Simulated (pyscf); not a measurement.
Thermochemistry of product channels of H₃C–Ga [singlet] + H• on the doublet surface, in eV, from CCSD(T)/def2-TZVPP + ΔMP2(QZVPP) energies (ideal gas, 1 atm, RRHO with modes under 100 cm⁻¹ raised to 100, one conformer, R ln 2 for rigid chiral ones). Single points on ωB97X-D3(BJ)/def2-SVP structures (PySCF, gas phase). MP2 and CC: frozen core, UHF for open shells. ΔMP2 is the change of the MP2 total energy from the triple- to the quadruple-zeta basis.

```
products       ΔE  ΔH(298 K)  ΔG(900 K)  ΔG(1200 K)
----------  -----  ---------  ---------  ----------
[H₃C–GaH]•  -1.81      -1.67      -0.85       -0.57
•H₂C–GaH₂       …      -0.97      -0.09           …
```

Q: Complete the blanks.

A: 
- •H₂C–GaH₂, ΔE: -0.99
- •H₂C–GaH₂, ΔG(1200 K): +0.21

The channel to •H₂C–GaH₂ turns unfavourable between 298 and 1200 K (ΔG from -0.68 eV to +0.21 eV).

These are energies of the channels, which say nothing of barriers. The CCSD(T) − MP2 part came from the unnamed code, without density fitting, on the same reference. The frozen core leaves the outer d or s,p core shells of the metals and heavy elements correlated in the MP2 and CC values, and def2-TZVPP describes them poorly, which can shift differences by a few kcal/mol. Elements up to Kr have no core potential and no relativistic terms here.
